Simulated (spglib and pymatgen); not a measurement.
**AlClO in Pmmn**

Space group Pmmn, origin choice 1 (No. 59); a = 3.1414 Å, b = 3.6190 Å, c = 7.9260 Å, α = β = γ = 90.00°

```csv
atom,site,symmetry,x,y,z
Al,2b,mm2,0.0000,0.5000,0.1036
Cl,2a,mm2,0.0000,0.0000,0.6855
O,2a,mm2,0.0000,0.0000,0.0486
```

Problem. Do the factor-group analysis of the Γ-point phonons.

Solution. Point group mmm, 6 atoms in the primitive cell, 18 modes. Γ = 3Ag + 3B2g + 3B3g + 3B1u + 3B2u + 3B3u. Acoustic: B1u + B2u + B3u. IR active: 2B1u + 2B2u + 2B3u. Raman active: 3Ag + 3B2g + 3B3g. Silent: none. (Labels as in phonopy's character tables, standard setting.)

Coordinates from mp-27863 of the Materials Project (computed, not measured). (spglib and pymatgen; tolerance 0.01 Å.)
